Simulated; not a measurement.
System: AuH, charge 0, multiplicity 1. SMILES: [AuH]
Geometry: optimised at B3LYP-D3(BJ)/def2-TZVP.

Quantity: vertical ionisation energy (to the doublet state of charge +1; each state is the SCF solution reached for its spin; for the singlet T1 is 0.032), in eV. Cores are frozen in the correlated levels unless marked. UHF or UKS for open shells. No spin-orbit coupling. The frozen core is the preceding noble-gas configuration, with the filled d and f shells of earlier blocks. Past Kr the def2 sets carry scalar-relativistic core potentials. CBS marks a two-point X^-3 extrapolation of the correlation energy; Hartree-Fock from the larger set.

| level | program | vertical ionisation energy (eV) |
|---|---|---|
| SVWN5/def2-TZVPD | unnamed code | 10.59 |
| PBE/def2-TZVPD | unnamed code | 10.27 |
| r2SCAN/def2-TZVPD | unnamed code | 10.22 |
| B3LYP/def2-TZVPD | unnamed code | 10.25 |
| PBE0/def2-TZVPD | unnamed code | 10.08 |
| BHLYP/def2-TZVPD | unnamed code | ? |
| CAM-B3LYP/def2-TZVPD | unnamed code | ? |
| CCSD/def2-SVPD | unnamed code | 9.90 |
| CCSD(T)/CBS(def2-TZVPPD,def2-QZVPPD) | unnamed code | ? |

### Question
What belongs in the gaps?

### Answer

- BHLYP/def2-TZVPD, vertical ionisation energy (eV): 9.88
- CAM-B3LYP/def2-TZVPD, vertical ionisation energy (eV): 10.12
- CCSD(T)/CBS(def2-TZVPPD,def2-QZVPPD), vertical ionisation energy (eV): 10.21
